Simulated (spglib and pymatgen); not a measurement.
The cell below is in an arbitrary setting: basis, origin, orientation and order of atoms are not standard.

```
CELL_PARAMETERS angstrom
      6.19148    -8.07882    -9.08842
      1.93201     3.62305     8.33946
     -1.35682    -8.42970    -3.67492
ATOMIC_POSITIONS crystal
  Ba 0.54521 0.33109 0.30433
  Ba 0.04521 0.11249 0.08573
  Fe 0.41311 0.72179 0.19503
  Fe 0.79521 0.72179 0.69503
  Fe 0.67731 0.22179 0.69503
  Fe 0.91311 0.22179 0.69503
  Fe 0.29521 0.72179 0.69503
  Fe 0.17731 0.72179 0.19503
  O  0.64561 0.50519 0.04623
  O  0.66241 0.08119 0.82003
  O  0.71341 0.93839 0.34383
  O  0.65661 0.79009 0.03873
  O  0.42801 0.84679 0.05443
  O  0.14561 0.37059 0.91163
  O  0.43381 0.06549 0.76333
  O  0.94481 0.93839 0.34383
  O  0.43201 0.65349 0.35133
  O  0.87701 0.50519 0.04623
  O  0.93381 0.65349 0.35133
  O  0.45161 0.69579 0.66903
  O  0.15841 0.79009 0.03873
  O  0.93201 0.06549 0.76333
  O  0.44481 0.07299 0.47843
  O  0.37701 0.37059 0.91163
  O  0.95161 0.74779 0.72103
  O  0.15661 0.37809 0.62673
  O  0.63881 0.69579 0.66903
  O  0.65841 0.37809 0.62673
  O  0.13881 0.74779 0.72103
  O  0.16241 0.59679 0.33563
  O  0.92801 0.36239 0.57003
  O  0.21341 0.07299 0.47843
  P  0.61721 0.72179 0.19503
  P  0.11721 0.22179 0.69503
  P  0.04521 0.61759 0.59083
  P  0.97321 0.72179 0.19503
  P  0.47321 0.22179 0.69503
  P  0.54521 0.82599 0.79923
```

### Question
Find the space group, the conventional cell and the occupied Wyckoff positions.

### Answer
Orthorhombic, point group mmm, Pearson symbol oI76; the primitive cell holds 38 atoms. Sites, in one of the equivalent choices of origin:

Space group Imma (No. 74); a = 10.6878 Å, b = 13.6456 Å, c = 6.7226 Å, α = 90.00°, β = 90.00°, γ = 90.00°

```tsv
atom	site	symmetry	x	y	z
Ba	4e	mm2	0.0000	0.2500	0.3907
Fe	4a	2/m..	0.0000	0.0000	0.0000
Fe	8g	.2.	0.2500	0.6321	0.2500
P	8g	.2.	0.2500	0.0720	0.2500
P	4e	mm2	0.0000	0.7500	0.1042
O	8i	.m.	0.1172	0.7500	0.2422
O	8h	m..	0.0000	0.1564	0.0260
O	16j	1	0.1377	0.5009	0.2060
O	16j	1	0.2839	0.1343	0.0673
```

Structure: Materials Project mp-1194498, relaxed with DFT. By spglib and pymatgen, symprec 0.01 Å.
